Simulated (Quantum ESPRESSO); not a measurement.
Field gradients of KRb2ScI6 from a PBE PAW density (pw.x of a modified build of Quantum ESPRESSO, JTH datasets) with the all-electron reconstruction of Petrilli and co-workers. The input of pw.x:

```
&CONTROL
  calculation = 'scf'
  prefix = 'x'
  pseudo_dir = './pseudo'
  outdir = './out'
  tprnfor = .true.
/
&SYSTEM
  ibrav = 0
  nat = 10
  ntyp = 4
  ecutwfc = 40
  ecutrho = 160
  occupations = 'fixed'
  nbnd = 44
/
&ELECTRONS
  conv_thr = 1e-11
/
ATOMIC_SPECIES
K 39.098 K.GGA_PBE-JTH.UPF
Rb 85.468 Rb.GGA_PBE-JTH.UPF
Sc 44.956 Sc.GGA_PBE-JTH.UPF
I 126.904 I.GGA_PBE-JTH.UPF
CELL_PARAMETERS angstrom
    0.000000000000     6.251500000000     6.251500000000
    6.251500000000     0.000000000000     6.251500000000
    6.251500000000     6.251500000000     0.000000000000
ATOMIC_POSITIONS crystal
K      0.500000000000     0.500000000000     0.500000000000
Rb     0.750000000000     0.750000000000     0.750000000000
Rb     0.250000000000     0.250000000000     0.250000000000
Sc     0.000000000000     0.000000000000     0.000000000000
I      0.768760000000     0.231240000000     0.231240000000
I      0.231240000000     0.768760000000     0.768760000000
I      0.231240000000     0.768760000000     0.231240000000
I      0.768760000000     0.231240000000     0.768760000000
I      0.231240000000     0.231240000000     0.768760000000
I      0.768760000000     0.768760000000     0.231240000000
K_POINTS automatic
3 3 3 0 0 0
```
The cell comes from the Materials Project (a computed structure). It is KRb2ScI6 in Fm-3m; whether this form has been observed was not checked. Stability against distortions was not tested. The run has no spin polarisation.

Vzz is the sum of three terms, each taken along its main axis: the smooth valence density, the ions (nucleus and frozen core) with the augmentation charges of all other spheres, and the all-electron minus smooth density in the atom's own sphere. The split hangs on the datasets.  Cores are frozen. I had no test against all-electron runs. Spin–orbit coupling is left out, a limit on I.

```
site                         smooth valence density  ions and other spheres  own sphere  Vzz (a.u.)
---------------------------  ----------------------  ----------------------  ----------  ----------
I (atoms 5, 6, 7, 8, 9, 10)                  -0.116                   0.137           …           …
```

**Question.** Complete the blanks.

**Answer.** 
- I (atoms 5, 6, 7, 8, 9, 10), own sphere: 1.981
- I (atoms 5, 6, 7, 8, 9, 10), Vzz (a.u.): 2.002
